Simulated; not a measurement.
Some isomers of C$_{4}$H$_{7}$O, charge -1, singlet:

A. C[C-](C)C=O
B. CC(C)[C-]=O
C. CCC[C-]=O
D. CC[CH-]C=O

Quantity: relative energy (electronic energy difference), kcal/mol. Geometries: B3LYP-D3(BJ)/def2-TZVP minima from the program, one conformer each, not searched for the lowest. Cores are frozen in the correlated levels unless marked. No spin-orbit coupling. No relativistic terms. CBS(X,Y): correlation extrapolated as X^-3; Hartree-Fock from the larger set. [CCSD(T)-MP2]/basis is that difference in the basis named. Anions need diffuse functions, which plain sets lack and def2-D sets hold few of. Values are relative to the lowest entry of each level; other isomers of the formula, not listed, may lie lower.

|  | BLYP/def2-TZVPD | B3LYP-D3(BJ)/def2-TZVPD (unnamed code + dftd3) | B2PLYP-D3(BJ)/def2-TZVPD (unnamed code + dftd3) | RI-MP2/CBS(aug-cc-pVTZ,aug-cc-pVQZ)+[CCSD(T)-MP2]/aug-cc-pVDZ |
|---|---|---|---|---|
| A | 0.0 | 0.0 | 0.0 | ___ |
| B | 30.5 | 30.9 | 30.2 | ___ |
| C | 31.4 | 32.9 | 32.7 | ___ |
| D | 0.4 | 0.6 | 0.4 | ___ |

Problem. What belongs in the gaps?

Solution. 
- A, RI-MP2/CBS(aug-cc-pVTZ,aug-cc-pVQZ)+[CCSD(T)-MP2]/aug-cc-pVDZ: 0.0
- B, RI-MP2/CBS(aug-cc-pVTZ,aug-cc-pVQZ)+[CCSD(T)-MP2]/aug-cc-pVDZ: 26.9
- C, RI-MP2/CBS(aug-cc-pVTZ,aug-cc-pVQZ)+[CCSD(T)-MP2]/aug-cc-pVDZ: 29.3
- D, RI-MP2/CBS(aug-cc-pVTZ,aug-cc-pVQZ)+[CCSD(T)-MP2]/aug-cc-pVDZ: 0.1
